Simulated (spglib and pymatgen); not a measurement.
## LiHo(WO4)2: a form to analyse

Space group P2/c (No. 13); a = 5.0891 Å, b = 5.9269 Å, c = 10.9846 Å, α = 90.00°, β = 113.73°, γ = 90.00°

```tsv
atom	site	symmetry	x	y	z
Li	2f	2	0.5000	0.2420	0.2500
Ho	2e	2	0.0000	0.6787	0.2500
W	4g	1	0.2363	0.1746	0.4870
O	4g	1	0.2095	0.6282	0.1088
O	4g	1	0.2688	0.3678	0.3646
O	4g	1	0.1515	0.0828	0.1121
O	4g	1	0.6501	0.1104	0.5980
```

Task: Treat the ions as point charges Li +1, Ho +3, W +6, O -2: what are the Madelung potentials and the lattice sum per formula unit?

Result: Ewald energy -615.20 eV per LiHo(WO4)2 (-59357 kJ/mol). Potentials: Li (2f) -19.07 V, Ho (2e) -32.77 V, W (4g) -58.13 V, O (4g at 0.210, 0.628, 0.109) 23.88 V, O (4g at 0.269, 0.368, 0.365) 23.44 V, O (4g at 0.152, 0.083, 0.112) 27.73 V, O (4g at 0.650, 0.110, 0.598) 28.82 V (zero of potential: the cell average). This is the point-charge term alone, without repulsion, polarisation or covalency.

Coordinates from mp-1191729 of the Materials Project (computed, not measured). By spglib and pymatgen, symprec 0.01 Å.
